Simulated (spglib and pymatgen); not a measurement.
# VH: a form to analyse

This cell was written in a non-standard basis with a shifted origin.

```
CELL_PARAMETERS angstrom
      1.96376     3.92751     1.96376
     -1.96376     1.96376     0.00000
      3.92751     3.92751     3.92751
ATOMIC_POSITIONS crystal
  H  0.82921 0.86070 0.63024
  V  0.82921 0.86070 0.13024
```

Q: Reduce this cell to its standard setting and name the space group.

A: Cubic, point group m-3m, Pearson symbol cF8, rock salt structure; the primitive cell holds 2 atoms. Sites, in one of the equivalent choices of origin:

Space group Fm-3m (No. 225); a = 3.9275 Å, b = 3.9275 Å, c = 3.9275 Å, α = 90.00°, β = 90.00°, γ = 90.00°

```csv
atom,site,symmetry,x,y,z
V,4a,m-3m,0.0000,0.0000,0.0000
H,4b,m-3m,0.5000,0.5000,0.5000
```

The structure is the DFT-relaxed one (GGA, GGA+U or r2SCAN) of Materials Project entry mp-1002114. (spglib and pymatgen; tolerance 0.01 Å.)
